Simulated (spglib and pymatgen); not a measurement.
Rb2NaAlF6: one structure

Space group Fm-3m (No. 225); a = b = c = 8.449 Å, α = β = γ = 90.00°

| atom | site | symmetry | x | y | z |
|---|---|---|---|---|---|
| Rb | 8c | -43m | 0.2500 | 0.2500 | 0.2500 |
| Na | 4b | m-3m | 0.5000 | 0.5000 | 0.5000 |
| Al | 4a | m-3m | 0.0000 | 0.0000 | 0.0000 |
| F | 24e | 4m.m | 0.0000 | 0.0000 | 0.2189 |

Q: With the formal charges Rb +1, Na +1, Al +3, F -1, give the electrostatic site potentials and the Ewald energy per formula unit.

A: Ewald energy -98.94 eV per Rb2NaAlF6 (-9546 kJ/mol). Potentials: Rb (8c) -9.09 V, Na (4b) -11.80 V, Al (4a) -31.76 V, F (24e) 12.10 V (zero of potential: the cell average). This is the point-charge term alone, without repulsion, polarisation or covalency.

Structure: Materials Project mp-1079583, relaxed with DFT. Analysis: spglib and pymatgen, 0.01 Å.
